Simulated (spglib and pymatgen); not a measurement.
The cell below is in an arbitrary setting: basis, origin, orientation and order of atoms are not standard.

```xyz
12
Lattice="-2.5759 3.0126 -1.0787 -0.6227 -5.3971 2.0574 -2.2339 8.4419 13.2674" Properties=species:S:1:pos:R:3 pbc="T T T"
Br    -4.3100     8.1531    12.1427
Br    -2.3389    -2.2165     1.9412
Br    -2.1693     0.4748     9.0525
Br    -1.9060     2.4117     6.0111
Gd    -1.9923     1.0408     2.3887
La    -2.2519    -0.8363     5.5879
La    -1.8231     3.7277     9.4886
La    -4.6558     4.9072    11.7253
O     -3.5672     0.2367     3.9037
O     -3.2558     2.9353     2.8750
O     -3.3953     2.9655    11.1141
O     -3.0839     5.6640    10.0854
```

Question: Reduce this cell to its standard setting and name the space group.

Answer: Tetragonal, point group 4mm, Pearson symbol tP12; the primitive cell holds 12 atoms. Sites, in one of the equivalent choices of origin:

Space group P4mm (No. 99); a = b = 4.108 Å, c = 15.343 Å, α = β = γ = 90.00°

```tsv
atom	site	symmetry	x	y	z
La	1b	4mm	0.5000	0.5000	0.5792
La	1a	4mm	0.0000	0.0000	0.4198
La	1a	4mm	0.0000	0.0000	0.9228
Gd	1b	4mm	0.5000	0.5000	0.0741
Br	1b	4mm	0.5000	0.5000	0.3190
Br	1b	4mm	0.5000	0.5000	0.8216
Br	1a	4mm	0.0000	0.0000	0.1770
Br	1a	4mm	0.0000	0.0000	0.6813
O	2c	2mm.	0.0000	0.5000	0.0026
O	2c	2mm.	0.0000	0.5000	0.5000
```

Structure: Materials Project mp-1225825, relaxed with DFT. Worked out with spglib and pymatgen to 0.01 Å.
